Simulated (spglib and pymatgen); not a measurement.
# Ba2Cu3(BrO2)2 in I4/mmm

```cif
data_Ba4Br4Cu6O8
_chemical_formula_sum 'Ba4 Cu6 Br4 O8'
_space_group_name_H-M_alt 'I4/mmm'
_space_group_IT_number 139
_space_group_name_Hall '-I 4 2'
_cell_length_a 5.60877
_cell_length_b 5.60877
_cell_length_c 14.95179
_cell_angle_alpha 90.000
_cell_angle_beta 90.000
_cell_angle_gamma 90.000
loop_
_atom_site_label
_atom_site_type_symbol
_atom_site_symmetry_multiplicity
_atom_site_Wyckoff_symbol
_atom_site_fract_x
_atom_site_fract_y
_atom_site_fract_z
_atom_site_occupancy
Ba1 Ba 4 e 0.00000 0.00000 0.36860 1
Cu1 Cu 4 c 0.00000 0.50000 0.00000 1
Cu2 Cu 2 a 0.00000 0.00000 0.00000 1
Br1 Br 4 d 0.00000 0.50000 0.25000 1
O1 O 8 h 0.24098 0.24098 0.00000 1
```

### Question
Describe the stacking of atomic layers parallel to (101) and the surface mesh of an ideal cut.

### Answer
Surface mesh 5.609 Å × 8.463 Å, angle 109.4°, area 44.78 Å². The stacking repeats (up to a lateral shift) every 5.251 Å. Layers (atoms within 0.1 Å grouped), per mesh:

```json
[
 {"layer": "1", "height (Å)": "0.02", "atoms": "O2 Br", "gap to next (Å)": "0.65"},
 {"layer": "2", "height (Å)": "0.67", "atoms": "Ba", "gap to next (Å)": "0.69"},
 {"layer": "3", "height (Å)": "1.36", "atoms": "Cu", "gap to next (Å)": "0.69"},
 {"layer": "4", "height (Å)": "2.05", "atoms": "Ba", "gap to next (Å)": "0.65"},
 {"layer": "5", "height (Å)": "2.70", "atoms": "Br O2", "gap to next (Å)": "1.28"},
 {"layer": "6", "height (Å)": "3.99", "atoms": "Cu2", "gap to next (Å)": "1.28"}
]
```

Coordinates from mp-23129 of the Materials Project (computed, not measured). (spglib and pymatgen; tolerance 0.01 Å.)
